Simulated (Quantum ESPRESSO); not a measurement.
Field gradients of Rb2LiBiCl6 from PBE PAW (JTH datasets; density from pw.x of a modified build of Quantum ESPRESSO, gradients reconstructed from it by a script). The input of pw.x:

```
&CONTROL
  calculation = 'scf'
  prefix = 'x'
  pseudo_dir = './pseudo'
  outdir = './out'
  tprnfor = .true.
/
&SYSTEM
  ibrav = 0
  nat = 10
  ntyp = 4
  ecutwfc = 50
  ecutrho = 200
  occupations = 'fixed'
  nbnd = 43
/
&ELECTRONS
  conv_thr = 1e-11
/
ATOMIC_SPECIES
Rb 85.468 Rb.GGA_PBE-JTH.UPF
Li 6.940 Li.GGA_PBE-JTH.UPF
Bi 208.980 Bi.GGA_PBE-JTH.UPF
Cl 35.450 Cl.GGA_PBE-JTH.UPF
CELL_PARAMETERS angstrom
   -0.000000000000     5.367210700000     5.207788600000
    5.367210700000    -0.000000000000     5.207788600000
    5.367210700000     5.367210700000     0.000000000000
ATOMIC_POSITIONS crystal
Rb     0.750000000000     0.750000000000     0.750000000000
Rb     0.250000000000     0.250000000000     0.250000000000
Li     0.500000000000     0.500000000000     0.500000000000
Bi     0.000000000000     0.000000000000    -0.000000000000
Cl     0.746459527700     0.253540472300     0.253540472300
Cl     0.253540472300     0.746459527700     0.746459527700
Cl     0.253540472300     0.746459527700     0.253540472300
Cl     0.746459527700     0.253540472300     0.746459527700
Cl     0.259811798200     0.259811798200     0.740188201800
Cl     0.740188201800     0.740188201800     0.259811798200
K_POINTS automatic
4 4 4 0 0 0
```
The cell was made here from a computed Materials Project entry: strained by -2 % along the cube axis and by +1 % across it, atoms relaxed (PBE without dispersion, pw.x of Quantum ESPRESSO, symmetry kept). The parent is Rb2LiBiCl6 in Fm-3m; whether this form has been observed was not checked. Stability against distortions was not tested.

Vzz is the sum of three terms, each taken along its main axis: the smooth valence density, the ions (nucleus and frozen core) with the augmentation charges of all other spheres, and the all-electron minus smooth density in the atom's own sphere. The split hangs on the datasets.  Cores are frozen. Against all-electron runs on small test molecules, this scheme's |Vzz| missed by −3 to −9 % on Cl. Bi had no test against all-electron runs. Spin–orbit coupling is left out, a limit on Bi.

```tsv
site	smooth valence density	ions and other spheres	own sphere	Vzz (a.u.)
Bi (atom 4)	-0.004	0.004	___	___
Cl1 (atoms 5, 6, 7, 8)	-0.022	0.100	___	___
Cl2 (atoms 9, 10)	-0.032	0.109	___	___
```

**Question.** What belongs in the gaps?

**Answer.** 
- Bi (atom 4), own sphere: 0.051
- Bi (atom 4), Vzz (a.u.): 0.052
- Cl1 (atoms 5, 6, 7, 8), own sphere: 0.960
- Cl1 (atoms 5, 6, 7, 8), Vzz (a.u.): 1.037
- Cl2 (atoms 9, 10), own sphere: 0.983
- Cl2 (atoms 9, 10), Vzz (a.u.): 1.061
